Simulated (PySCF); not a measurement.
Gas-phase reaction: 3 MoO3 + 6 Cl = 3 MoO2Cl2 + O3

Computed with PySCF (xtb for GFN2) and rigid-rotor harmonic-oscillator thermochemistry at 1 bar. S°(298 K) at PBE0/def2-TZVP differs from the NASA 1993 table for MoO3 (+7 J/mol/K); whether the harmonic model or the table's entry is off was not settled. † marks an energy on the PBE0/def2-TZVP geometry and frequencies; other levels use their own. MP2 freezes the core. Open shells (unrestricted): Cl (multiplicity 2, electronic degeneracy 6); the rest are closed-shell singlets. GFN2 has no spin-polarisation term. Spin-orbit splitting is ignored; it lowers the true energy and changes the entropy of Cl. B3LYP is the form with VWN-RPA correlation. Mo: scalar-relativistic def2 core potential, no spin-orbit coupling. MP2 isn't extrapolated to the basis-set limit; its ΔH°(298 K) is -1354.4 kJ in def2-SVP and -1470.6 kJ in def2-TZVPP. The harmonic model lacks anharmonicity and excited electronic states, which grow with temperature; levels with a mode under 35 cm⁻¹ are left out. Strong static correlation: MoO3, O3. Soft modes under 120 cm⁻¹ make the harmonic entropy rough for MoO2Cl2.

```csv
level,"ΔE electronic, kJ","ΔH°(298 K), kJ","ΔS°(298 K), J/K","ΔG°(2000 K), kJ"
B3LYP/def2-TZVP†,-1373,-1361,-609,-145
BLYP/def2-TZVP†,-1382,-1370,-609,-154
GFN2-xTB,-1812,-1798,-599,-598
MP2/def2-SVP†,-1366,-1354,-609,-138
MP2/def2-TZVPP†,-1482,-1471,-609,-254
PBE/def2-SVP,-1550,-1541,-600,-345
PBE0/def2-QZVP†,-1473,-1462,-609,-245
r2SCAN/def2-TZVP†,-1515,-1503,-609,-286
ωB97M-V/def2-TZVP†,-1477,-1465,-609,-249
ωB97X-V/def2-TZVP†,-1466,-1454,-609,-238
```
ΔH° is lowest at GFN2-xTB and highest at MP2/def2-SVP†. No reference value is set beside these.
